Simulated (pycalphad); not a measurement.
Computed with pycalphad from the COST 507 light-alloy database (1999), at 1 atm. The database dates from 1999; later assessments differ in places, in temperatures and in the compounds included. Phase fractions are per mole of atoms. Kinetics are ignored, which matters at the lower temperatures.

Q: Give the equilibrium state of Ti-10.8Fe (at.%) at 452 °C.

A: 
```
T = 725.00 K, P = 101325 Pa, N = 1 mol of atoms
G = -32534 J/mol, H = 7841 J/mol, S = 55.69 J/(mol K)  (SER reference)
chemical potentials (J/mol): Ti -28128, Fe -68930
phase             fraction      x(Ti)      x(Fe)
HCP_A3              0.7842     0.9999   0.000139
FETI                0.2158     0.5000     0.5000
```

Q: Give the equilibrium state of Ti-10.8Fe (at.%) at 1427 °C.

A: 
```
T = 1700.00 K, P = 101325 Pa, N = 1 mol of atoms
G = -106882 J/mol, H = 51984 J/mol, S = 93.45 J/(mol K)  (SER reference)
chemical potentials (J/mol): Ti -99809, Fe -165303
phase             fraction      x(Ti)      x(Fe)
LIQUID              0.7887     0.8774     0.1226
BCC_A2              0.2113     0.9465     0.0535
```

Database names, with the compositions (at.%) that they take in these runs: FETI: Ti 50 Fe 50. BCC_A2 is bcc; HCP_A3 is hcp.
